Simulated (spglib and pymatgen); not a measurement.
Film: Tm(AlCu)6, Immm (No. 71), a = 4.9773 Å, b = 8.5064 Å, c = 8.6493 Å, α = β = γ = 90.00°.

Substrate: ZnO, P6₃mc (No. 186), a = b = 3.2373 Å, c = 5.2221 Å, α = β = 90.00°, γ = 120.00°; face (100).

Q: How well do low-index faces of Tm(AlCu)6 match ZnO (100)? Give a small common cell within about 3 % in length and 1 % in angle.

A: Several could match; the one computed here: lattice matching after Zur and McGill, cells up to 250 Å², about 3 % in length and 1 % in angle, strain as put on the film; geometry alone, chemistry at the interface ignored.

```csv
film face,film meshes,substrate meshes,area (Å²),side 1 (Å),side 2 (Å),angle (°),strain 1 (%),strain 2 (%)
(100),none,–,–,–,–,–,–,–
(010),none,–,–,–,–,–,–,–
(001),4,10,169.1,8.32,20.33,89.3,-2.2,+2.1
(110),4,10,169.1,6.47,26.31,82.9,-1.2,+0.4
```

ZnO: Coordinates from mp-2133 of the Materials Project (computed, not measured).

The structure is the DFT-relaxed one (GGA, GGA+U or r2SCAN) of Materials Project entry mp-1216745. (spglib and pymatgen; tolerance 0.01 Å.)
